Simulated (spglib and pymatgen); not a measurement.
RbFe(MoO4)2 in P-3m1

Space group P-3m1 (No. 164); a = 5.7884 Å, b = 5.7884 Å, c = 7.8773 Å, α = 90.00°, β = 90.00°, γ = 120.00°

```json
[
 {"atom": "Rb", "site": "1b", "symmetry": "-3m.", "x": "0.0000", "y": "0.0000", "z": "0.5000"},
 {"atom": "Fe", "site": "1a", "symmetry": "-3m.", "x": "0.0000", "y": "0.0000", "z": "0.0000"},
 {"atom": "Mo", "site": "2d", "symmetry": "3m.", "x": "0.3333", "y": "0.6667", "z": "0.2209"},
 {"atom": "O", "site": "6i", "symmetry": ".m.", "x": "0.1614", "y": "0.3229", "z": "0.1514"},
 {"atom": "O", "site": "2d", "symmetry": "3m.", "x": "0.3333", "y": "0.6667", "z": "0.4432"}
]
```

Question: Describe the stacking of atomic layers parallel to (001) and the surface mesh of an ideal cut.

Answer: Surface mesh 5.788 Å × 5.788 Å, angle 120.0°, area 29.02 Å². The stacking repeats (up to a lateral shift) every 7.877 Å. Layers (atoms within 0.1 Å grouped), per mesh:

```tsv
layer	height (Å)	atoms	formal charge	gap to next (Å)
1	0.00	O	-2	0.45
2	0.45	Rb	+1	0.45
3	0.89	O	-2	1.75
4	2.65	Mo	+6	0.55
5	3.19	O3	-6	1.19
6	4.39	Fe	+3	1.19
7	5.58	O3	-6	0.55
8	6.13	Mo	+6	1.75
```

With formal charges Rb +1, Fe +3, Mo +6, O -2: every repeat unit of whole layers carries a dipole, Tasker type III (polar); the ideal cut needs charge compensation.

Structure: Materials Project mp-18868, relaxed with DFT. Worked out with spglib and pymatgen to 0.01 Å.
